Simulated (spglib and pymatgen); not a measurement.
Simulated powder pattern, Cu Kα1, λ = 1.54056 Å (kinematic, ideal powder, no thermal factors, no anomalous dispersion; the 14 strongest lines at most, above 1 %, up to 2θ = 90°):

| 2θ (°) | I/Imax (%) |
|---|---|
| 22.67 | 73 |
| 26.00 | 100 |
| 26.85 | 66 |
| 27.84 | 43 |
| 33.46 | 34 |
| 34.97 | 41 |
| 36.20 | 88 |
| 39.19 | 28 |
| 41.90 | 36 |
| 42.47 | 24 |
| 46.96 | 29 |
| 47.63 | 38 |
| 53.47 | 22 |
| 54.45 | 27 |

Question: Pick the candidate that matches the pattern.
A) Sm3SnN, Pm-3m (No. 221), a = b = c = 4.9166 Å, α = β = γ = 90.00°
B) Sm2SnS5, Pbam (No. 55), a = 7.8376 Å, b = 11.4215 Å, c = 3.8668 Å, α = β = γ = 90.00°
C) SnPS3, R-3, hexagonal axes (No. 148), a = b = 6.7487 Å, c = 20.4663 Å, α = β = 90.00°, γ = 120.00°
D) Sm2(InSn)3, Pmmm (No. 47), a = 4.7380 Å, b = 4.8136 Å, c = 9.0969 Å, α = β = γ = 90.00°

Answer: B, Sm2SnS5, Pbam (No. 55), a = 7.8376 Å, b = 11.4215 Å, c = 3.8668 Å, α = β = γ = 90.00°

Other candidates: Sm3SnN, DFT-relaxed, Materials Project mp-1206990; SnPS3, DFT-relaxed, Materials Project mp-1079752; Sm2(InSn)3, DFT-relaxed, Materials Project mp-1219315.

Structure: Materials Project mp-7355, relaxed with DFT. Worked out with spglib and pymatgen to 0.01 Å.
